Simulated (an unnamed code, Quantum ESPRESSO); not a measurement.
A Quantum ESPRESSO input for a self-consistent single point of Be3Fe (P1, 4 atoms in the cell) (DFT, PBEsol, plane waves, PSlibrary ultrasoft (PBE) pseudopotentials):

```fortran
&CONTROL
    calculation = 'scf'
    prefix = 'Be3Fe'
    outdir = './work'
    pseudo_dir = './'
    tprnfor = .true.
    tstress = .true.
/
&SYSTEM
    ibrav = 0
    nat = 4
    ntyp = 2
    ecutwfc = 55
    ecutrho = 330
    occupations = 'smearing'
    smearing = 'gaussian'
    degauss = 0.0147
    nspin = 2
    starting_magnetization(2) = 0.500
    input_dft = 'pbesol'
/
&ELECTRONS
    conv_thr = 1.0e-11
    mixing_beta = 0.4
/
ATOMIC_SPECIES
Be     9.0122  Be.pbe-n-rrkjus_psl.1.0.0.UPF
Fe    55.8450  Fe.pbe-n-rrkjus_psl.1.0.0.UPF
ATOMIC_POSITIONS {angstrom}
Be    0.020130903    1.585503845    1.585170552
Be    1.563027193    0.020899065    1.596775500
Be    1.572464149    1.589474794   -0.020559423
Fe    0.018597755   -0.021657703    0.012833371
K_POINTS {automatic}
6 6 6  0 0 0
CELL_PARAMETERS {angstrom}
   3.174220000     0.000000000     0.000000000
   0.000000000     3.174220000     0.000000000
   0.000000000     0.000000000     3.174220000
```

Question: Write the same calculation as an input for the unnamed code.

Answer: This is the input that was run; spellings and numerical settings could be chosen otherwise.

Input for the unnamed code:
```yaml
# Be3Fe
crystal:
  lattice:
    - [3.17422000, 0.00000000, 0.00000000]
    - [0.00000000, 3.17422000, 0.00000000]
    - [0.00000000, 0.00000000, 3.17422000]
  atoms:
    - { symbol: Be, position: [0.00634200, 0.49949400, 0.49938900] }
    - { symbol: Be, position: [0.49241300, 0.00658400, 0.50304500] }
    - { symbol: Be, position: [0.49538600, 0.50074500, -0.00647700] }
    - { symbol: Fe, position: [0.00585900, -0.00682300, 0.00404300], spin: 4.0 }
kpoints:
  mp_grid:
    grid: [6, 6, 6]
hamiltonian:
  xc: pbesol
  pseudopotentials:
    paw: { folder: ./paw }
    kind: paw
magnetization:
  spin_polarized: true
scf:
  occupations:
    method: gaussian
    width: 0.2
output:
  forces: true
  eigenvalues: true
  stress: true
```

Basis, cutoffs, solver keys and any potentials are the target program's own. This input uses DFT, PBEsol, plane waves, PAW files made with PBE.

The starting cell comes from a database of computed structures (which also holds hypothetical and non-ambient phases and stackings), without a prior relaxation at this level. Its atoms were displaced at random from the sites of space group no. 221. For this run, on top of that: lattice scaled by 0.98.
